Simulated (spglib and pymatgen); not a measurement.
Space group P6/mmm (No. 191); a = b = 5.5144 Å, c = 3.0275 Å, α = β = 90.00°, γ = 120.00°

```json
[
 {"atom": "Sm", "site": "1a", "symmetry": "6/mmm", "x": "0.0000", "y": "0.0000", "z": "0.0000"},
 {"atom": "B", "site": "2c", "symmetry": "-6m2", "x": "0.3333", "y": "0.6667", "z": "0.0000"},
 {"atom": "Ru", "site": "3g", "symmetry": "mmm", "x": "0.5000", "y": "0.5000", "z": "0.5000"}
]
```

Problem. Expand the sites to the full conventional cell.

Solution. 6 atoms, in fractional coordinates:

| atom | x | y | z |
|---|---|---|---|
| Sm | 0.0000 | 0.0000 | 0.0000 |
| B | 0.3333 | 0.6667 | 0.0000 |
| B | 0.6667 | 0.3333 | 0.0000 |
| Ru | 0.0000 | 0.5000 | 0.5000 |
| Ru | 0.5000 | 0.0000 | 0.5000 |
| Ru | 0.5000 | 0.5000 | 0.5000 |

The structure is the DFT-relaxed one (GGA, GGA+U or r2SCAN) of Materials Project entry mp-3467. (spglib and pymatgen; tolerance 0.01 Å.)
